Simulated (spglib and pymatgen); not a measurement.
## K2La2Sb2S9 in Pbam

Space group Pbam (No. 55); a = 11.328 Å, b = 17.080 Å, c = 4.136 Å, α = 90.00°, β = 90.00°, γ = 90.00°

```tsv
atom	site	symmetry	x	y	z
K	4h	..m	0.2183	0.4425	0.5000
La	4h	..m	0.3835	0.2053	0.5000
Sb	4g	..m	0.0525	0.1162	0.0000
S	4g	..m	0.3505	0.3275	0.0000
S	4g	..m	0.3288	0.0881	0.0000
S	2b	..2/m	0.5000	0.5000	0.5000
S	4g	..m	0.0085	0.3792	0.0000
S	4h	..m	0.1141	0.2118	0.5000
```

### Question
How many optical modes are there at Γ, of which symmetry, and which show in IR and Raman spectra?

### Answer
Point group mmm, 30 atoms in the primitive cell, 90 modes. Γ = 14Ag + 14B1g + 7B2g + 7B3g + 8Au + 8B1u + 16B2u + 16B3u. Acoustic: B1u + B2u + B3u. IR active: 7B1u + 15B2u + 15B3u. Raman active: 14Ag + 14B1g + 7B2g + 7B3g. Silent: 8Au. (Labels as in phonopy's character tables, standard setting.)

The structure is the DFT-relaxed one (GGA, GGA+U or r2SCAN) of Materials Project entry mp-1223734. Analysis: spglib and pymatgen, 0.01 Å.
